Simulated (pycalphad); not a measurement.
All values are pycalphad results on the COST 507 light-alloy database (1999) (1 atm), not direct measurements. These are 1990s assessments: newer ones move some temperatures and phases. Amounts are mole fractions of atoms. Diffusion is slow at the low end, where real alloys seldom reach equilibrium.

Task: Give the equilibrium state of Al-83.89Ta (wt.%) at 650 K.

Result: AL3TA2_L, fraction 0.818, with 81.7 Ta wt.%; SIGMA, fraction 0.182, with 91.1 Ta wt.%.

Task: Give the equilibrium state of Al-83.89Ta (wt.%) at 1700 K.

Result: AL3TA2_H, fraction 0.789, with 81.7 Ta wt.%; SIGMA, fraction 0.211, with 90.1 Ta wt.%.

Database names, with the compositions (at.%) that they take in these runs: AL3TA2_H: Al 60 Ta 40; SIGMA: Ta 57-61 Al 39-43; AL3TA2_L: Al 60 Ta 40.
